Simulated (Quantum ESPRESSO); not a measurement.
Mg$_{2}$Al$_{2}$Se$_{5}$: field gradients at the nuclei

```
Al2Mg2Se5
1.0
    3.88729     0.00000     0.00000
   -1.94365     3.36649     0.00000
    0.00000     0.00000    16.33597
Mg Al Se
2 2 5
Cartesian
  0.00000   2.24433   9.74980
  1.94364   1.12217   6.58617
  0.00000   2.24433   2.87464
  1.94364   1.12217  13.46133
  1.94364   1.12217   1.82554
  0.00000   2.24433  14.51043
  1.94364   1.12217  11.17478
  0.00000   2.24433   5.16119
  0.00000   0.00000   8.16799
```
The geometry is a computed Materials Project entry, not a measured one. It is Mg2Al2Se5 in P-3m1; whether this form has been observed was not checked. Stability against distortions was not tested. Forces on the atoms reach 0.22 eV/Å at this level. The layers lie 3.7 Å apart; this gap hangs on dispersion, and neither it nor the stacking was checked against the measured crystal.

Principal values are ordered |Vxx| ≤ |Vyy| ≤ |Vzz|, η = (Vxx − Vyy)/Vzz, and C_Q = eQVzz/h is given by its size. Cores are frozen. Against all-electron runs on small test molecules, this scheme's |Vzz| missed by −7 % on Al. Se had no test against all-electron runs.

Quadrupole moments taken as inputs (sizes, barn, from the tables of PySCF and pymatgen): ²⁵Mg 0.199, ²⁷Al 0.1466.

Task: What do the calculations give at each independent site (field gradients by PBE PAW (JTH datasets; density from pw.x of a modified build of Quantum ESPRESSO, gradients reconstructed from it by a script), 20 Ha, k-mesh 7×7×2 through Γ)?

Result: 
```
site              site symmetry  Vzz (a.u.)   η_Q        ∣C_Q∣ (MHz)
----------------  -------------  ----------  ----  -----------------
Mg (atoms 1, 2)              3m  under 0.02     –  under 0.94 (²⁵Mg)
Al (atoms 3, 4)              3m      -0.237  0.00        8.16 (²⁷Al)
Se1 (atoms 5, 6)             3m      -1.600  0.00                  –
Se2 (atoms 7, 8)             3m       1.981  0.00                  –
Se3 (atom 9)                -3m      -0.040  0.00                  –
```
